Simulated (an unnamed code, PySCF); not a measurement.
Isomers of C2H5B. All species are isolated molecules in the gas phase. One relaxed conformer stands for each flexible species; it need not be the lowest. Strings in code marks are SMILES.

Quantity: electronic energy of isomers of C2H5B relative to `BC=C`, in kcal/mol. The restricted reference of `BC=C` is unstable towards unrestricted orbitals.

Level 1: composite: frozen-core CCSD(T) with HF/cc-pVQZ and the correlation energy extrapolated as X^-3 from cc-pVTZ and cc-pVQZ, plus CCSDT(Q) minus CCSD(T) in cc-pVDZ // B3LYP-D3(BJ)/def2-TZVP (unnamed code)
Level 2: B3LYP-D3(BJ)/def2-TZVP (PySCF)
Level 3: PBE-D3(BJ)/def2-TZVP // B3LYP-D3(BJ)/def2-TZVP (PySCF)
Level 4: frozen-core MP2/6-31G* // B3LYP-D3(BJ)/def2-TZVP (PySCF)

```json
[
 {"species": "`C=BC`", "level 1": "[?]", "level 2": "1.20", "level 3": "[?]", "level 4": "6.90"},
 {"species": "`B1CC1`", "level 1": "12.5", "level 2": "13.5", "level 3": "8.26", "level 4": "12.9"},
 {"species": "`[H]/B=C/C`", "level 1": "17.7", "level 2": "[?]", "level 3": "15.4", "level 4": "20.3"}
]
```

Question: Complete the blanks.

Answer: 
- `C=BC`, level 1: 1.54
- `C=BC`, level 3: -1.80
- `[H]/B=C/C`, level 2: 17.8
